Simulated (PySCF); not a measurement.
Gas-phase reaction: GeH₂Cl₂ + GeCl₄ ⇌ 2 GeCl₂ + 2 HCl

Energies from PySCF, thermal terms from the rigid-rotor harmonic-oscillator model, ideal gas at 1 bar. † marks an energy on the PBE0/def2-TZVP geometry and frequencies. All species are closed-shell singlets. B3LYP is the form with VWN-RPA correlation. Ge: all electrons, no relativistic terms. The harmonic model lacks anharmonicity and excited electronic states, which grow with temperature; levels with a mode under 35 cm⁻¹ are left out.

| level | ΔE electronic, kJ | ΔH°(298 K), kJ | ΔS°(298 K), J/K | ΔG°(1000 K), kJ |
|---|---|---|---|---|
| B3LYP/def2-TZVP† | 154 | 145 | 315 | -164 |
| PBE/def2-TZVP† | 174 | 165 | 315 | -144 |
| PBE0/def2-QZVP† | 209 | 200 | 315 | -109 |
| LDA/def2-TZVP† | 243 | 234 | 315 | -75 |
| ωB97M-V/def2-TZVP† | 215 | 206 | 315 | -103 |
ΔH° is lowest at B3LYP/def2-TZVP† and highest at LDA/def2-TZVP†. No reference value is set beside these.
